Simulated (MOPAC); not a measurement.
Input for MOPAC: PM3 on C4H10O (SMILES CCOCC).

```
PM3 1SCF PRECISE CHARGE=0 THREADS=1
C4H10O

C      2.12965860 1     0.23221674 1    -0.08606321 1
C      0.81906287 1     0.43179787 1     0.66051927 1
O     -0.02619918 1    -0.70799419 1     0.58764193 1
C     -0.83206721 1    -0.78318524 1    -0.58018845 1
C     -2.12049194 1     0.01545375 1    -0.44974000 1
H      2.65836506 1    -0.63794594 1     0.30515181 1
H      2.77053720 1     1.10939117 1     0.03074768 1
H      1.96402541 1     0.07956095 1    -1.15397489 1
H      0.29838563 1     1.32295329 1     0.28959016 1
H      1.01307000 1     0.59085638 1     1.72290176 1
H     -0.26634117 1    -0.45699150 1    -1.46132587 1
H     -1.05937636 1    -1.84204167 1    -0.71711362 1
H     -2.69423113 1    -0.33131955 1     0.41068695 1
H     -2.73331155 1    -0.10342198 1    -1.34647070 1
H     -1.92108626 1     1.08066994 1    -0.32041274 1
```

The log:

```
*******************************************************************************
 **                                                                           **
 **                              MOPAC v23.2.5                                **
 **                                                                           **
 *******************************************************************************
 ** MOPAC's Digital Object Identifier: https://doi.org/10.5281/zenodo.6511958 **
 **                                                                           **
 ** Please cite the open-source release paper for use of this MOPAC version:  **
 ** J. E. Moussa and J. J. P. Stewart (2026)                                  **
 ** MOPAC: An open-source semiempirical molecular orbital program             **
 ** J. Open Source Softw., 11(119), 8025, https://doi.org/10.21105/joss.08025 **
 *******************************************************************************

                              PM3 CALCULATION RESULTS

 *******************************************************************************
 *  PM3        - The PM3 Hamiltonian to be used
 *
 *
 *
 *                 CHARGE ON SYSTEM = 0
 *
 *
 *
 *  PRECISE    - TIGHTER CRITERIA TO BE USED
 *  1SCF       - DO 1 SCF AND THEN STOP
 *  THREADS=1  - MULTI-THREADING NOT USED
 *  T=         - A TIME OF 172800.0 SECONDS REQUESTED
 *  DUMP=N     - RESTART FILE WRITTEN EVERY 7200.0 SECONDS REQUESTED
 *******************************************************************************
PM3 1SCF PRECISE CHARGE=0 THREADS=1
 C4H10O

   ATOM   CHEMICAL          X               Y               Z
  NUMBER   SYMBOL      (ANGSTROMS)     (ANGSTROMS)     (ANGSTROMS)

     1       C          2.12965860  *   0.23221674  *  -0.08606321  *
     2       C          0.81906287  *   0.43179787  *   0.66051927  *
     3       O         -0.02619918  *  -0.70799419  *   0.58764193  *
     4       C         -0.83206721  *  -0.78318524  *  -0.58018845  *
     5       C         -2.12049194  *   0.01545375  *  -0.44974000  *
     6       H          2.65836506  *  -0.63794594  *   0.30515181  *
     7       H          2.77053720  *   1.10939117  *   0.03074768  *
     8       H          1.96402541  *   0.07956095  *  -1.15397489  *
     9       H          0.29838563  *   1.32295329  *   0.28959016  *
    10       H          1.01307000  *   0.59085638  *   1.72290176  *
    11       H         -0.26634117  *  -0.45699150  *  -1.46132587  *
    12       H         -1.05937636  *  -1.84204167  *  -0.71711362  *
    13       H         -2.69423113  *  -0.33131955  *   0.41068695  *
    14       H         -2.73331155  *  -0.10342198  *  -1.34647070  *
    15       H         -1.92108626  *   1.08066994  *  -0.32041274  *



          CARTESIAN COORDINATES

    NO.       ATOM           X           Y           Z

     1         C          2.1297      0.2322     -0.0861
     2         C          0.8191      0.4318      0.6605
     3         O         -0.0262     -0.7080      0.5876
     4         C         -0.8321     -0.7832     -0.5802
     5         C         -2.1205      0.0155     -0.4497
     6         H          2.6584     -0.6379      0.3052
     7         H          2.7705      1.1094      0.0307
     8         H          1.9640      0.0796     -1.1540
     9         H          0.2984      1.3230      0.2896
    10         H          1.0131      0.5909      1.7229
    11         H         -0.2663     -0.4570     -1.4613
    12         H         -1.0594     -1.8420     -0.7171
    13         H         -2.6942     -0.3313      0.4107
    14         H         -2.7333     -0.1034     -1.3465
    15         H         -1.9211      1.0807     -0.3204

  H: (PM3): J. J. P. STEWART, J. COMP. CHEM. 10, 209 (1989).
  C: (PM3): J. J. P. STEWART, J. COMP. CHEM. 10, 209 (1989).
  O: (PM3): J. J. P. STEWART, J. COMP. CHEM. 10, 209 (1989).

           Empirical Formula: C4 H10 O  =    15 atoms



      MOLECULAR POINT GROUP   :   C2


      RHF CALCULATION, NO. OF DOUBLY OCCUPIED LEVELS = 16


 -------------------------------------------------------------------------------
 PM3 1SCF PRECISE CHARGE=0 THREADS=1
 C4H10O



     1SCF WAS SPECIFIED, SO BFGS WAS NOT USED
     SCF FIELD WAS ACHIEVED


                              PM3 CALCULATION
                                                       MOPAC v23.2.5 Linux




          FINAL HEAT OF FORMATION =        -58.54854 KCAL/MOL =    -244.96709 KJ/MOL


          COSMO AREA              =        126.40 SQUARE ANGSTROMS
          COSMO VOLUME            =        112.71 CUBIC ANGSTROMS

          IONIZATION POTENTIAL    =         10.803917 EV
          HOMO LUMO ENERGIES (EV) =        -10.804  2.948
          NO. OF FILLED LEVELS    =         16
          MOLECULAR WEIGHT        =         74.1224         POINT GROUP:  C2

          MOLECULAR DIMENSIONS (Angstroms)

            Atom       Atom       Distance
            H    14    H     7     5.80172
            H    15    H    12     3.07076
            H    10    H     8     2.85881


          SCF CALCULATIONS        =          1





   ATOM   CHEMICAL          X               Y               Z
  NUMBER   SYMBOL      (ANGSTROMS)     (ANGSTROMS)     (ANGSTROMS)

     1       C          2.12965860  *   0.23221674  *  -0.08606321  *
     2       C          0.81906287  *   0.43179787  *   0.66051927  *
     3       O         -0.02619918  *  -0.70799419  *   0.58764193  *
     4       C         -0.83206721  *  -0.78318524  *  -0.58018845  *
     5       C         -2.12049194  *   0.01545375  *  -0.44974000  *
     6       H          2.65836506  *  -0.63794594  *   0.30515181  *
     7       H          2.77053720  *   1.10939117  *   0.03074768  *
     8       H          1.96402541  *   0.07956095  *  -1.15397489  *
     9       H          0.29838563  *   1.32295329  *   0.28959016  *
    10       H          1.01307000  *   0.59085638  *   1.72290176  *
    11       H         -0.26634117  *  -0.45699150  *  -1.46132587  *
    12       H         -1.05937636  *  -1.84204167  *  -0.71711362  *
    13       H         -2.69423113  *  -0.33131955  *   0.41068695  *
    14       H         -2.73331155  *  -0.10342198  *  -1.34647070  *
    15       H         -1.92108626  *   1.08066994  *  -0.32041274  *

                             CARTESIAN COORDINATES

   1    C        2.129658600     0.232216740    -0.086063210
   2    C        0.819062870     0.431797870     0.660519270
   3    O       -0.026199180    -0.707994190     0.587641930
   4    C       -0.832067210    -0.783185240    -0.580188450
   5    C       -2.120491940     0.015453750    -0.449740000
   6    H        2.658365060    -0.637945940     0.305151810
   7    H        2.770537200     1.109391170     0.030747680
   8    H        1.964025410     0.079560950    -1.153974890
   9    H        0.298385630     1.322953290     0.289590160
  10    H        1.013070000     0.590856380     1.722901760
  11    H       -0.266341170    -0.456991500    -1.461325870
  12    H       -1.059376360    -1.842041670    -0.717113620
  13    H       -2.694231130    -0.331319550     0.410686950
  14    H       -2.733311550    -0.103421980    -1.346470700
  15    H       -1.921086260     1.080669940    -0.320412740


           Empirical Formula: C4 H10 O  =    15 atoms



      MOLECULAR POINT GROUP   :   C2


                  EIGENVALUES
 -39.47007 -32.66045 -30.36744 -23.82863 -21.37806 -17.50071 -17.16386 -15.57057
 -14.63311 -14.53819 -13.56322 -13.21280 -13.01301 -12.05046 -11.55833 -10.80392
   2.94806   3.49391   3.73638   3.89244   3.89782   4.02458   4.12856   4.37280
   4.55846   4.64392   4.71042   4.74972   4.88643   6.01233


              NET ATOMIC CHARGES AND DIPOLE CONTRIBUTIONS

  ATOM NO.   TYPE          CHARGE      No. of ELECS.   s-Pop       p-Pop
    1          C          -0.146751        4.1468     1.14399     3.00276
    2          C           0.056193        3.9438     1.15323     2.79058
    3          O          -0.261186        6.2612     1.85568     4.40550
    4          C           0.056193        3.9438     1.15323     2.79058
    5          C          -0.146751        4.1468     1.14399     3.00276
    6          H           0.050541        0.9495     0.94946
    7          H           0.044521        0.9555     0.95548
    8          H           0.042263        0.9577     0.95774
    9          H           0.031064        0.9689     0.96894
   10          H           0.052762        0.9472     0.94724
   11          H           0.031064        0.9689     0.96894
   12          H           0.052762        0.9472     0.94724
   13          H           0.050541        0.9495     0.94946
   14          H           0.044521        0.9555     0.95548
   15          H           0.042263        0.9577     0.95774
 DIPOLE           X         Y         Z       TOTAL
 POINT-CHG.     0.024     0.646    -0.665     0.927
 HYBRID         0.011     0.308    -0.317     0.442
 SUM            0.035     0.954    -0.982     1.370


          ATOMIC ORBITAL ELECTRON POPULATIONS

     Atom    s        px        py        pz
    1  C   1.14399   0.98113   1.01701   1.00463
    2  C   1.15323   0.90523   0.89411   0.99124
    3  O   1.85568   1.55024   1.44125   1.41401
    4  C   1.15323   0.91085   0.98929   0.89044
    5  C   1.14399   0.98293   1.00293   1.01690
    6  H   0.94946
    7  H   0.95548
    8  H   0.95774
    9  H   0.96894
   10  H   0.94724
   11  H   0.96894
   12  H   0.94724
   13  H   0.94946
   14  H   0.95548
   15  H   0.95774

 **********************
 *                    *
 * JOB ENDED NORMALLY *
 *                    *
 **********************




 == MOPAC DONE ==
```

The run finished.

Cost: roughly 0.020 core-seconds.
